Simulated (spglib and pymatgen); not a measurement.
## Sr(CuGe)$_{2}$ in I4/mmm

Space group I4/mmm (No. 139); a = 4.243 Å, b = 4.243 Å, c = 10.233 Å, α = 90.00°, β = 90.00°, γ = 90.00°

```
atom  site  symmetry       x       y       z
----  ----  --------  ------  ------  ------
Sr      2a     4/mmm  0.0000  0.0000  0.0000
Cu      4d      -4m2  0.0000  0.5000  0.2500
Ge      4e       4mm  0.0000  0.0000  0.3730
```

In the conventional cell, repeated periodically, the Ge atom at (0.0000, 0.0000, 0.3730) of the first cell is removed; no atom relaxes.

Problem. Give the symmetry of the changed crystal and its independent sites.

Solution. Tetragonal, point group 4mm (order 8, from 16), Pearson symbol tP9. Sites in one of the equivalent settings:

Space group P4mm (No. 99); a = 4.243 Å, b = 4.243 Å, c = 10.233 Å, α = 90.00°, β = 90.00°, γ = 90.00°

```csv
atom,site,symmetry,x,y,z
Sr,1a,4mm,0.0000,0.0000,0.0000
Cu,2c,2mm.,0.0000,0.5000,0.2500
Ge,1b,4mm,0.5000,0.5000,0.1270
Sr,1b,4mm,0.5000,0.5000,0.5000
Cu,2c,2mm.,0.0000,0.5000,0.7500
Ge,1a,4mm,0.0000,0.0000,0.6270
Ge,1b,4mm,0.5000,0.5000,0.8730
```

The structure is the DFT-relaxed one (GGA, GGA+U or r2SCAN) of Materials Project entry mp-3241. (spglib and pymatgen; tolerance 0.01 Å.)
